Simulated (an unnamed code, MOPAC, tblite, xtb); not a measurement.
System: H2N, doublet: symmetric bend, bond length relaxed. Scanned: H-N-H angle. Other coordinates (N-H bond length) were minimised at PBE0/def2-TZVP.

Cartesian coordinates as functions of the variables (Å; names that start with a are angles):
```
N  0  0  0
H  r*sin(a/2)  0  r*cos(a/2)
H  -r*sin(a/2)  0  r*cos(a/2)
```

- GFN1-xTB (xtb)
- CCSD(T)/cc-pVDZ = CCSD(T) on UHF/cc-pVDZ, frozen core in the unnamed code
- GFN2-xTB, 300 K electronic temperature (tblite)
- PM6, unrestricted, heats of formation (MOPAC)
- CASSCF(7,6)/cc-pVDZ (unnamed code)
- FCI/cc-pVDZ = unnamed code with full CI/cc-pVDZ, frozen core

Energies in kJ/mol, each method relative to its own lowest point.

| a / ° | GFN1-xTB | CCSD(T)/cc-pVDZ | GFN2-xTB | PM6 | CASSCF(7,6)/cc-pVDZ | FCI/cc-pVDZ |
|---|---|---|---|---|---|---|
| 180 | 94.8 | 164.1 | 68.4 | 120.1 | 183.5 | 164.2 |
| 173.90 | 93.7 | 161.6 | 67.2 | 117.9 | 179.2 | 161.6 |
| 163.11 | 85.1 | 145.4 | 59.5 | 103.9 | 158.0 | 145.5 |
| 156.85 | 75.6 | 130.4 | 52.4 | 91.0 | 140.4 | 130.5 |
| 148.73 | 60.1 | 106.7 | 41.2 | 71.2 | 113.9 | 106.8 |
| 139.36 | 40.7 | 76.8 | 27.2 | 47.3 | 81.5 | 76.9 |
| 132.57 | 27.2 | 55.5 | 17.5 | 31.1 | 58.9 | 55.6 |
| 122.91 | 11.4 | 29.0 | 6.3 | 12.7 | 31.0 | 29.1 |
| 116.18 | 3.8 | 14.7 | 1.4 | 4.2 | 15.9 | 14.7 |
| 107.07 | 0.0 | 2.5 | 0.0 | 0.0 | 2.9 | 2.5 |
| 101.82 | 1.8 | 0.0 | 2.6 | 1.8 | 0.0 | 0.0 |
| 91.12 | 16.1 | 6.3 | 17.2 | 16.1 | 5.7 | 6.3 |
| 82.05 | 41.3 | 24.9 | 41.3 | 40.2 | 24.1 | 24.8 |
| 74.84 | 71.2 | 49.1 | 69.3 | 67.8 | 48.2 | 48.9 |
| 66.68 | 116.8 | 87.3 | 110.8 | 109.0 | 86.4 | 86.9 |
| 60 | 164.0 | 127.5 | 153.3 | 151.5 | 126.5 | 127.0 |
